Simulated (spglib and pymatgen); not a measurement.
# Sc₃FeC₄: a form to analyse

Given:

```cif
data_C4FeSc3
_chemical_formula_sum 'Sc3 Fe1 C4'
_space_group_name_H-M_alt 'P 1'
_space_group_IT_number 1
_cell_length_a 6.57628
_cell_length_b 6.57628
_cell_length_c 6.57628
_cell_angle_alpha 149.649
_cell_angle_beta 141.041
_cell_angle_gamma 50.168
loop_
_space_group_symop_operation_xyz
  'x, y, z'
loop_
_atom_site_label
_atom_site_type_symbol
_atom_site_fract_x
_atom_site_fract_y
_atom_site_fract_z
_atom_site_occupancy
Sc1 Sc 0.50000 0.00000 0.50000 1
Sc2 Sc 0.18852 0.18852 0.00000 1
Sc3 Sc 0.81148 0.81148 0.00000 1
Fe1 Fe 0.00000 0.50000 0.50000 1
C1 C 0.20953 0.37635 0.83318 1
C2 C 0.79047 0.62365 0.16682 1
C3 C 0.54317 0.37635 0.16682 1
C4 C 0.45683 0.62365 0.83318 1
```

**Question.** What is the symmetry of this crystal? Give space group, standard cell and sites.

**Answer.** Orthorhombic, point group mmm, Pearson symbol oI16; the primitive cell holds 8 atoms. Sites, in one of the equivalent choices of origin:

Space group Immm (No. 71); a = 3.4430 Å, b = 4.3860 Å, c = 11.9121 Å, α = 90.00°, β = 90.00°, γ = 90.00°

```json
[
 {"atom": "Sc", "site": "2d", "symmetry": "mmm", "x": "0.0000", "y": "0.5000", "z": "0.0000"},
 {"atom": "Sc", "site": "4i", "symmetry": "mm2", "x": "0.0000", "y": "0.0000", "z": "0.1885"},
 {"atom": "Fe", "site": "2b", "symmetry": "mmm", "x": "0.5000", "y": "0.0000", "z": "0.0000"},
 {"atom": "C", "site": "8l", "symmetry": "m..", "x": "0.0000", "y": "0.1668", "z": "0.3763"}
]
```

Structure: Materials Project mp-3155, relaxed with DFT. Analysis: spglib and pymatgen, 0.01 Å.
